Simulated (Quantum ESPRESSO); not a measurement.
Field gradients of GaH3NF3 from PBE PAW (JTH datasets; density from pw.x of a modified build of Quantum ESPRESSO, gradients reconstructed from it by a script). The input of pw.x:

```
&CONTROL
  calculation = 'scf'
  prefix = 'x'
  pseudo_dir = './pseudo'
  outdir = './out'
  tprnfor = .true.
/
&SYSTEM
  ibrav = 0
  nat = 16
  ntyp = 4
  ecutwfc = 60
  ecutrho = 240
  occupations = 'fixed'
  nbnd = 46
/
&ELECTRONS
  conv_thr = 1e-11
/
ATOMIC_SPECIES
Ga 69.723 Ga.GGA_PBE-JTH.UPF
H 1.008 H.GGA_PBE-JTH.UPF
N 14.007 N.GGA_PBE-JTH.UPF
F 18.998 F.GGA_PBE-JTH.UPF
CELL_PARAMETERS angstrom
    5.584370000000     0.000000000000     0.000000000000
    0.000000000000     2.760070000000     4.824390000000
    0.000000000000    -2.760070000000     4.824390000000
ATOMIC_POSITIONS crystal
Ga     0.749880000000     0.141240000000     0.641240000000
Ga     0.250120000000     0.641240000000     0.141240000000
H      0.965360000000     0.377330000000     0.877330000000
H      0.034640000000     0.877330000000     0.377330000000
H      0.711600000000     0.236090000000     0.039950000000
H      0.288400000000     0.039950000000     0.236090000000
H      0.288400000000     0.736090000000     0.539950000000
H      0.711600000000     0.539950000000     0.736090000000
N      0.787950000000     0.345630000000     0.845630000000
N      0.212050000000     0.845630000000     0.345630000000
F      0.500000000000     0.898380000000     0.898380000000
F      0.500000000000     0.398380000000     0.398380000000
F     -0.000000000000     0.875360000000     0.875360000000
F     -0.000000000000     0.375360000000     0.375360000000
F      0.725880000000     0.947620000000     0.447620000000
F      0.274120000000     0.447620000000     0.947620000000
K_POINTS automatic
4 5 5 0 0 0
```
The cell comes from the Materials Project (a computed structure). It is GaH3NF3 in Aem2; whether this form has been observed was not checked. Stability against distortions was not tested. Forces on the atoms reach 0.18 eV/Å at this level.

Vzz is the sum of three terms, each taken along its main axis: the smooth valence density, the ions (nucleus and frozen core) with the augmentation charges of all other spheres, and the all-electron minus smooth density in the atom's own sphere. The split hangs on the datasets.  Cores are frozen. Against all-electron runs on small test molecules, this scheme's |Vzz| missed by −8 % on Ga, −3 to +1 % on H, under 1 % on N, −6 to +4 % (−29 % in KF) on F.

```tsv
site	smooth valence density	ions and other spheres	own sphere	Vzz (a.u.)
Ga (atoms 1, 2)	-0.029	0.013	…	…
H1 (atoms 3, 4)	-1.190	1.481	…	…
H2 (atoms 5, 6, 7, 8)	-1.105	1.434	…	…
N (atoms 9, 10)	-0.097	-0.030	…	…
F1 (atoms 11, 12)	-0.148	0.423	…	…
F2 (atoms 13, 14)	-0.144	0.411	…	…
F3 (atoms 15, 16)	0.004	0.176	…	…
```

**Question.** Some entries are withheld; supply them.

**Answer.** 
- Ga (atoms 1, 2), own sphere: -0.988
- Ga (atoms 1, 2), Vzz (a.u.): -1.004
- H1 (atoms 3, 4), own sphere: -0.004
- H1 (atoms 3, 4), Vzz (a.u.): 0.288
- H2 (atoms 5, 6, 7, 8), own sphere: -0.003
- H2 (atoms 5, 6, 7, 8), Vzz (a.u.): 0.325
- N (atoms 9, 10), own sphere: -0.146
- N (atoms 9, 10), Vzz (a.u.): -0.273
- F1 (atoms 11, 12), own sphere: 1.320
- F1 (atoms 11, 12), Vzz (a.u.): 1.595
- F2 (atoms 13, 14), own sphere: 1.277
- F2 (atoms 13, 14), Vzz (a.u.): 1.544
- F3 (atoms 15, 16), own sphere: 0.871
- F3 (atoms 15, 16), Vzz (a.u.): 1.051
